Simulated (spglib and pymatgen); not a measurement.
# InAgSnSe₄ structure problem

```
InAgSnSe4
1.0
   -3.01403     3.01403     5.72508
    3.01403    -3.01403     5.72508
    3.01403     3.01403    -5.72508
In Ag Sn Se
1 1 1 4
Direct
  0.50000   0.50000   0.00000
  0.25000   0.75000   0.50000
  0.75000   0.25000   0.50000
  0.10888   0.12466   0.46226
  0.87534   0.33760   0.98422
  0.66240   0.64662   0.53774
  0.35338   0.89112   0.01578
```

Problem. Compute the reciprocal basis b1, b2, b3 (a_i·b_j = 2π δ_ij).

Solution. rows in 1/Å:
```
0.0000  1.0423  0.5487
1.0423  0.0000  0.5487
1.0423  1.0423  0.0000
```

Zone volume 1.192 Å⁻³.

Problem. How many irreducible k-points remain of a Γ-centred 5×5×5 mesh, with time reversal?

Solution. 21 of 125.

Problem. Which high-symmetry points and path would a band plot use?

Solution. One answer among several that fit: the path of Hinuma et al. (seekpath, lattice type tI2): Γ–X, X–P, P–N, N–Γ, Γ–M, M–S, S_0–Γ, X–R, G–M.

| point | k1 | k2 | k3 |
|---|---|---|---|
| Γ | 0.0000 | 0.0000 | 0.0000 |
| X | 0.0000 | 0.0000 | 0.5000 |
| P | 0.2500 | 0.2500 | 0.2500 |
| N | 0.0000 | 0.5000 | 0.0000 |
| M | 0.5000 | 0.5000 | -0.5000 |
| S | 0.3193 | 0.6807 | -0.3193 |
| S_0 | -0.3193 | 0.3193 | 0.3193 |
| R | -0.1386 | 0.1386 | 0.5000 |
| G | 0.5000 | 0.5000 | -0.1386 |

Structure: Materials Project mp-1223888, relaxed with DFT. By spglib and pymatgen, symprec 0.01 Å.
